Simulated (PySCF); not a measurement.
Gas-phase reaction: 6 SiH₂F → 2 SiHF + Si₂H₆ + 2 SiH₂F₂

Computed with PySCF and rigid-rotor harmonic-oscillator thermochemistry at 1 bar. † marks an energy on the PBE0/def2-TZVP geometry and frequencies; other levels use their own. CCSD(T) freezes the core. 6-31G* has spherical d functions here. Open shells (unrestricted): SiH₂F (multiplicity 2); the rest are closed-shell singlets. B3LYP is the form with VWN-RPA correlation. SiH₂F, SiHF: computed as isolated molecules; such fragments, hydroxides, amides, oligomers or adducts are transient or little studied in the gas. CCSD(T) isn't extrapolated to the basis-set limit.

```tsv
level	ΔH°(298 K), kJ
B3LYP/6-31G*	-664
CCSD(T)/def2-TZVPP†	-689
HF/6-31G*	[?]
M06-2X/def2-TZVP†	[?]
PBE/def2-SVP	[?]
PBE0/def2-SVP†	-629
PBE0/def2-TZVP	-614
ωB97M-V/def2-TZVP†	[?]
ωB97X-V/def2-TZVP†	-686
```

### Question
Fill in the missing entries.

### Answer

- HF/6-31G*, ΔH°(298 K), kJ: -499
- M06-2X/def2-TZVP†, ΔH°(298 K), kJ: -648
- PBE/def2-SVP, ΔH°(298 K), kJ: -629
- ωB97M-V/def2-TZVP†, ΔH°(298 K), kJ: -724
